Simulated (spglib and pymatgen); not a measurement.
```cif
data_B24Co84Sc8
_chemical_formula_sum 'Sc8 Co84 B24'
_space_group_name_H-M_alt 'Fm-3m'
_space_group_IT_number 225
_space_group_name_Hall '-F 4 2 3'
_cell_length_a 10.55755
_cell_length_b 10.55755
_cell_length_c 10.55755
_cell_angle_alpha 90.000
_cell_angle_beta 90.000
_cell_angle_gamma 90.000
loop_
_atom_site_label
_atom_site_type_symbol
_atom_site_symmetry_multiplicity
_atom_site_Wyckoff_symbol
_atom_site_fract_x
_atom_site_fract_y
_atom_site_fract_z
_atom_site_occupancy
Sc1 Sc 8 c 0.25000 0.25000 0.25000 1
Co1 Co 4 a 0.00000 0.00000 0.00000 1
Co2 Co 32 f 0.38529 0.38529 0.38529 1
Co3 Co 48 h 0.00000 0.16845 0.16845 1
B1 B 24 e 0.00000 0.00000 0.27495 1
```

Q: How many optical modes are there at Γ, of which symmetry, and which show in IR and Raman spectra?

A: Point group m-3m, 29 atoms in the primitive cell, 87 modes. Γ = 3A1g + A2g + 4Eg + 4T1g + 6T2g + 2A2u + 2Eu + 9T1u + 4T2u. Acoustic: T1u. IR active: 8T1u. Raman active: 3A1g + 4Eg + 6T2g. Silent: A2g + 4T1g + 2A2u + 2Eu + 4T2u. (Labels as in phonopy's character tables, standard setting.)

The structure is the DFT-relaxed one (GGA, GGA+U or r2SCAN) of Materials Project entry mp-1193429. Analysis: spglib and pymatgen, 0.01 Å.
